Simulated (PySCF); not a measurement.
A structure optimised at PBE-D3(BJ)/def2-SVP, used in a PySCF frequency run:

```
C
H 1 1.1104
H 1 1.1153 2 106.30
C 1 1.5302 2 108.63 3 117.04
H 4 1.1117 1 109.41 2 63.57
O 4 1.4155 5 106.12 1 122.58
H 6 0.9748 4 106.95 5 178.84
H 4 1.1197 5 106.12 6 119.74
C 1 1.5378 2 110.52 3 -118.19
H 9 1.1135 1 109.70 2 -63.07
H 9 1.1211 10 104.34 1 -115.34
C 9 1.4892 10 110.16 11 -117.90
H 12 1.1003 9 121.41 10 28.17
H 12 1.1025 13 117.59 9 -169.80
```
Charge 0, spin multiplicity 2.

### Question
Write its SMILES and formula.

### Answer
[CH2]CCCO, C4H9O

### Question
What are its rotational constants (standard atomic weights)?

### Answer
12.671, 2.3907, 2.2220 GHz
